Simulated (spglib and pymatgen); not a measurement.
Space group C2/c (No. 15); a = 11.8988 Å, b = 12.8658 Å, c = 6.9086 Å, α = 90.00°, β = 113.22°, γ = 90.00°

| atom | site | symmetry | x | y | z |
|---|---|---|---|---|---|
| Zn | 4e | 2 | 0.0000 | 0.7168 | 0.2500 |
| Zn | 8f | 1 | 0.2098 | 0.1621 | 0.6206 |
| Ag | 4e | 2 | 0.0000 | 0.0072 | 0.2500 |
| As | 4e | 2 | 0.0000 | 0.3079 | 0.2500 |
| As | 8f | 1 | 0.2275 | 0.1170 | 0.1148 |
| O | 8f | 1 | 0.1395 | 0.0002 | 0.5848 |
| O | 8f | 1 | 0.3761 | 0.0968 | 0.1636 |
| O | 8f | 1 | 0.1187 | 0.3886 | 0.2654 |
| O | 8f | 1 | 0.3493 | 0.3261 | 0.1307 |
| O | 8f | 1 | 0.2076 | 0.1852 | 0.3137 |
| O | 8f | 1 | 0.0378 | 0.2318 | 0.4770 |

Task: List the strongest reflections for Fe Kα radiation (λ = 1.93735 Å).

Result: Simulated powder pattern, Fe Kα, λ = 1.93735 Å (kinematic, ideal powder, no thermal factors, no anomalous dispersion; the 30 strongest lines at most, above 1 %, up to 2θ = 90°):

| 2θ (°) | d (Å) | I/Imax (%) | hkl |
|---|---|---|---|
| 13.35 | 8.332 | 92 | (110) |
| 17.32 | 6.433 | 19 | (020) |
| 28.08 | 3.993 | 48 | (130) |
| 33.25 | 3.385 | 18 | (-2 0 2) |
| 33.97 | 3.316 | 32 | (-1 1 2) |
| 35.47 | 3.180 | 19 | (131) |
| 35.53 | 3.175 | 29 | (002) |
| 37.90 | 2.983 | 38 | (-3 1 2) |
| 39.46 | 2.869 | 13 | (041) |
| 40.82 | 2.777 | 76 | (330) |
| 40.90 | 2.772 | 100 | (240) |
| 41.51 | 2.734 | 41 | (400) |
| 41.92 | 2.708 | 30 | (112) |
| 42.38 | 2.680 | 84 | (-1 3 2) |
| 42.85 | 2.652 | 38 | (-4 0 2) |
| 48.26 | 2.370 | 17 | (202) |
| 53.39 | 2.156 | 18 | (510) |
| 57.82 | 2.004 | 29 | (-5 3 2) |
| 63.73 | 1.835 | 30 | (332) |
| 68.73 | 1.716 | 28 | (-2 0 4) |
| 71.15 | 1.665 | 19 | (-6 4 2) |
| 75.83 | 1.576 | 15 | (-3 7 2) |
| 78.47 | 1.532 | 14 | (172) |
| 78.89 | 1.525 | 12 | (371) |
| 79.22 | 1.519 | 12 | (-5 3 4) |
| 80.58 | 1.498 | 12 | (-4 4 4) |
| 81.35 | 1.486 | 13 | (-8 0 2) |
| 82.59 | 1.468 | 18 | (730) |
| 85.77 | 1.423 | 19 | (044)+(-1 7 3) |
| 87.01 | 1.407 | 15 | (570)+(134) |

Structure: Materials Project mp-1197075, relaxed with DFT. Worked out with spglib and pymatgen to 0.01 Å.
